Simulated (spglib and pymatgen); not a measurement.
A powder of Cs2NaTlCl6 is cubic.

Simulated powder pattern, Cu Kα, λ = 1.54184 Å (kinematic, ideal powder, no thermal factors, no anomalous dispersion; the 18 strongest lines at most, above 1 %, up to 2θ = 90°):

```csv
2θ (°),I/Imax (%)
14.10,42
23.12,100
27.18,24
28.42,15
32.93,60
35.98,9.8
40.62,47
43.21,11
47.26,41
49.57,11
53.25,22
58.80,14
60.80,6.4
64.04,26
69.06,6.4
73.91,13
78.65,18
87.93,14
```

Task: What lattice and cell parameters give these lines?

Result: With 1/d² = (h² + k² + l²)/a², the values of sin²θ stand in the ratios 3 : 8 : 11 : 12 : 16 : 19 : 24 : 27 : 32 : 35 : 40 : 48 : 51 : 56 : 64 : 72 : 80 : 96. Centring F, a = 10.880 Å, b = 10.880 Å, c = 10.880 Å, α = 90.00°, β = 90.00°, γ = 90.00°. Lines: 14.10° (111), 23.12° (220), 27.18° (311), 28.42° (222), 32.93° (400), 35.98° (331), 40.62° (422), 43.21° (511)+(333), 47.26° (440), 49.57° (531), 53.25° (620), 58.80° (444), 60.80° (551)+(711), 64.04° (642), 69.06° (800), 73.91° (822)+(660), 78.65° (840), 87.93° (844). The structure behind the pattern has space group Fm-3m (No. 225); the lines alone need not fix it.

The structure is the DFT-relaxed one (GGA, GGA+U or r2SCAN) of Materials Project entry mp-1112527. (spglib and pymatgen; tolerance 0.01 Å.)
